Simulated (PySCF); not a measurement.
Gas-phase reaction: Ge2O2 + 4 Cl = 2 GeCl2 + 2 O

Energies from PySCF, thermal terms from the rigid-rotor harmonic-oscillator model, ideal gas at 1 bar. † marks an energy on the PBE0/def2-TZVP geometry and frequencies; other levels use their own. 6-31G* has spherical d functions here. Open shells (unrestricted): Cl (multiplicity 2, electronic degeneracy 6), O (multiplicity 3, electronic degeneracy 9); the rest are closed-shell singlets. Spin-orbit splitting is ignored; it lowers the true energy and changes the entropy of Cl, O. B3LYP is the form with VWN-RPA correlation. Ge: all electrons, no relativistic terms. Ge2O2: computed as isolated molecules; such fragments, hydroxides, amides, oligomers or adducts are transient or little studied in the gas. The harmonic model lacks anharmonicity and excited electronic states, which grow with temperature; levels with a mode under 35 cm⁻¹ are left out.

ΔH° and ΔS° at 298 K: B3LYP/6-31G* -60 kJ, -56 J/K; B3LYP/def2-TZVP† -56 kJ, -56 J/K; BLYP/def2-TZVP† -27 kJ, -56 J/K; HF/def2-TZVP† -212 kJ, -56 J/K.

**Question.** With the heat capacities included, give log10 K (1 bar) at 1000, 1600, 1800, 2000, 2500 K from B3LYP/6-31G*, B3LYP/def2-TZVP†, BLYP/def2-TZVP†, HF/def2-TZVP†.

**Answer.** 
```json
[
 {"T (K)": "1000", "B3LYP/6-31G*": "0.1", "B3LYP/def2-TZVP†": "-0.1", "BLYP/def2-TZVP†": "-1.6", "HF/def2-TZVP†": "8.1"},
 {"T (K)": "1600", "B3LYP/6-31G*": "-1.2", "B3LYP/def2-TZVP†": "-1.3", "BLYP/def2-TZVP†": "-2.2", "HF/def2-TZVP†": "3.8"},
 {"T (K)": "1800", "B3LYP/6-31G*": "-1.4", "B3LYP/def2-TZVP†": "-1.5", "BLYP/def2-TZVP†": "-2.3", "HF/def2-TZVP†": "3.0"},
 {"T (K)": "2000", "B3LYP/6-31G*": "-1.6", "B3LYP/def2-TZVP†": "-1.7", "BLYP/def2-TZVP†": "-2.4", "HF/def2-TZVP†": "2.4"},
 {"T (K)": "2500", "B3LYP/6-31G*": "-2.0", "B3LYP/def2-TZVP†": "-2.1", "BLYP/def2-TZVP†": "-2.7", "HF/def2-TZVP†": "1.2"}
]
```
